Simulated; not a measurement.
System: C₂H₂Cl₂, net charge 0, singlet state. SMILES: ClC(Cl)=C
Structure (B3LYP-D3(BJ)/def2-TZVP minimum search):
```
C
C 1 1.3223
H 2 1.0798 1 120.43
H 2 1.0798 3 119.14 1 -180.00
Cl 1 1.7316 2 122.87 3 0.00
Cl 1 1.7316 2 122.87 3 -180.00
```

CCSD(T) with the program in growing basis sets, 24 correlated electrons. Correlated levels leave the core frozen unless marked. UHF or UKS for open shells. No spin-orbit coupling. Non-relativistic. Costs are ratios of core time to the smallest set, on shared machines of one kind, and rough; they hold the program's checks for lower states.

| basis | functions | cost over smallest | E(corr) (Eh) | electronic atomisation energy (kcal/mol) |
|---|---|---|---|---|
| cc-pV(D+d)Z | 84 | 1× | -0.6041 | 474.9 |
| cc-pV(T+d)Z | 166 | 5× | -0.7765 | 502.5 |

Formally CCSD grows as o²v⁴ and (T) as o³v⁴; with o = 12 and v going from 60 to 142 both grow 31-fold in the last step, while integrals and the mean field grow more slowly. That step adds 172.4 mEh of correlation energy and 27.6 kcal/mol to the atomisation energy.
